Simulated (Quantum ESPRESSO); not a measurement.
Output of a Quantum ESPRESSO run (abridged):

```
     G-vector sticks info
     --------------------
     sticks:   dense  smooth     PW     G-vecs:    dense   smooth      PW
     Sum         913     721    211                17933    12675    2109

     bravais-lattice index     =            2
     lattice parameter (alat)  =      11.4174  a.u.
     unit-cell volume          =     372.0831 (a.u.)^3
     number of atoms/cell      =            2
     number of atomic types    =            2
     number of electrons       =        18.00
     number of Kohn-Sham states=           13
     kinetic-energy cutoff     =      40.0000  Ry
     charge density cutoff     =     200.0000  Ry
     scf convergence threshold =      1.0E-10
     mixing beta               =       0.3000
     number of iterations used =            8  plain     mixing
     Exchange-correlation= SLA  PZ   NOGX NOGC
                           (   1   1   0   0   0   0   0)

     crystal axes: (cart. coord. in units of alat)
               a(1) = (  -0.500000   0.000000   0.500000 )
               a(2) = (   0.000000   0.500000   0.500000 )
               a(3) = (  -0.500000   0.500000   0.000000 )

     reciprocal axes: (cart. coord. in units 2 pi/alat)
               b(1) = ( -1.000000 -1.000000  1.000000 )
               b(2) = (  1.000000  1.000000  1.000000 )
               b(3) = ( -1.000000  1.000000 -1.000000 )

     ./in_lda_v1.4.uspp.F.UPF
     Pseudo is Ultrasoft + core correction, Zval = 13.0
     Using radial grid of  889 points,  6 beta functions with:
     Q(r) pseudized with  6 coefficients,  rinner =    1.400   1.400   1.400
                                                       1.400   1.400

     ./as_lda_v1.uspp.F.UPF
     Pseudo is Ultrasoft + core correction, Zval =  5.0
     Using radial grid of  875 points,  6 beta functions with:
     Q(r) pseudized with  8 coefficients,  rinner =    1.300   1.300   1.300
                                                       1.300   1.300

     atomic species   valence    mass     pseudopotential
     In               13.00   114.81800     In( 1.00)
     As                5.00    74.92160     As( 1.00)

     24 Sym. Ops. (no inversion) found

   Cartesian axes

     site n.     atom                  positions (alat units)
         1        In     tau(   1) = (   0.0000000   0.0000000   0.0000000  )
         2        As     tau(   2) = (  -0.2500000   0.2500000   0.2500000  )

     number of k points=    20  Fermi-Dirac smearing, width (Ry)=  0.0037
                       cart. coord. in units 2pi/alat
        k(    1) = (   0.0000000   0.0000000   0.0000000), wk =   0.0058309
        k(    2) = (  -0.1428571   0.1428571  -0.1428571), wk =   0.0466472
        k(    3) = (  -0.2857143   0.2857143  -0.2857143), wk =   0.0466472
   [... 17 lines left out ...]

     Dense  grid:    17933 G-vectors     FFT dimensions: (  40,  40,  40)

     Smooth grid:    12675 G-vectors     FFT dimensions: (  36,  36,  36)

     Initial potential from superposition of free atoms

     starting charge      16.4998, renormalised to      18.0000

     Self-consistent Calculation

     iteration #  1     ecut=    40.00 Ry     beta= 0.30
     Davidson diagonalization with overlap
     ethr =  1.00E-02,  avg # of iterations =  4.2

     total energy              =    -172.60381629 Ry
     estimated scf accuracy    <       2.55675915 Ry

     iteration #  2     ecut=    40.00 Ry     beta= 0.30
     Davidson diagonalization with overlap
     ethr =  1.00E-02,  avg # of iterations =  2.0

     total energy              =    -172.92984653 Ry
     estimated scf accuracy    <       0.11616354 Ry

     iteration #  3     ecut=    40.00 Ry     beta= 0.30
     Davidson diagonalization with overlap
     ethr =  6.45E-04,  avg # of iterations =  2.0

     total energy              =    -172.94454617 Ry
     estimated scf accuracy    <       0.01205598 Ry

   [... 11 blocks of this kind left out ...]

     iteration # 15     ecut=    40.00 Ry     beta= 0.30
     Davidson diagonalization with overlap
     ethr =  1.23E-12,  avg # of iterations =  3.6

     total energy              =    -172.94651715 Ry
     estimated scf accuracy    <          1.5E-10 Ry

     iteration # 16     ecut=    40.00 Ry     beta= 0.30
     Davidson diagonalization with overlap
     ethr =  8.08E-13,  avg # of iterations =  2.0

     End of self-consistent calculation

          k = 0.0000 0.0000 0.0000 (  1639 PWs)   bands (ev):

    -7.9756  -7.9756  -7.9756  -7.8466  -7.8466  -5.6108   5.9159   6.3598
     6.3598   6.3598  10.1709  10.1709  10.1709

          k =-0.1429 0.1429-0.1429 (  1576 PWs)   bands (ev):

    -8.0030  -7.9673  -7.9673  -7.8458  -7.8458  -5.3975   4.0996   6.1101
     6.1101   7.3838  10.3974  10.5268  10.5268

   [... 18 blocks of this kind left out ...]

     the Fermi energy is     6.3988 ev

!    total energy              =    -172.94651715 Ry
     estimated scf accuracy    <          6.9E-11 Ry
     smearing contrib. (-TS)   =      -0.00004849 Ry
     internal energy E=F+TS    =    -172.94646866 Ry

     The total energy is F=E-TS. E is the sum of the following terms:
     one-electron contribution =     -58.95082300 Ry
     hartree contribution      =      41.38225608 Ry
     xc contribution           =     -68.34265587 Ry
     ewald contribution        =     -87.03524587 Ry

     convergence has been achieved in  16 iterations

     Forces acting on atoms (cartesian axes, Ry/au):

     atom    1 type  1   force =     0.00000000    0.00000000   -0.00000000
     atom    2 type  2   force =     0.00000000   -0.00000000    0.00000000

     Total force =     0.000000     Total SCF correction =     0.000000

          total   stress  (Ry/bohr**3)                   (kbar)     P=       -8.38
  -0.00005695   0.00000000  -0.00000000           -8.38        0.00       -0.00
   0.00000000  -0.00005695  -0.00000000            0.00       -8.38       -0.00
   0.00000000   0.00000000  -0.00005695            0.00        0.00       -8.38

   JOB DONE.
```

Write an input that gives this output.

Other spellings and defaults could give the same log, and not every line can be read from it. The input that was run (DFT, LDA (PZ), plane waves, GBRV 1.5 ultrasoft (LDA) pseudopotentials):

```fortran
&control
   calculation = 'scf',
   prefix = 'pwscf',
   outdir = './out',
   pseudo_dir = './',
   tprnfor = .true.,
   tstress = .true.,
/
&system
   ibrav = 2,
   A = 6.04182000,
   nat = 2,
   ntyp = 2,
   ecutwfc = 40,
   ecutrho = 200,
   occupations = 'smearing',
   smearing = 'fermi-dirac',
   degauss = 0.0036749,
/
&electrons
   conv_thr = 1.0d-10,
   mixing_beta = 0.3,
/
ATOMIC_SPECIES
In   114.8180  in_lda_v1.4.uspp.F.UPF
As    74.9216  as_lda_v1.uspp.F.UPF
ATOMIC_POSITIONS crystal
In    0.00000000    0.00000000    0.00000000
As    0.25000000    0.25000000    0.25000000
K_POINTS automatic
7 7 7  0 0 0
```

The starting cell has typed, rounded lattice constants, without a prior relaxation at this level. Its lattice was rescaled by up to half a per cent. The run gives no clean gap (levels at the Fermi energy touch, overlap or are partly filled at this smearing), which alone does not show that the compound is a metal.
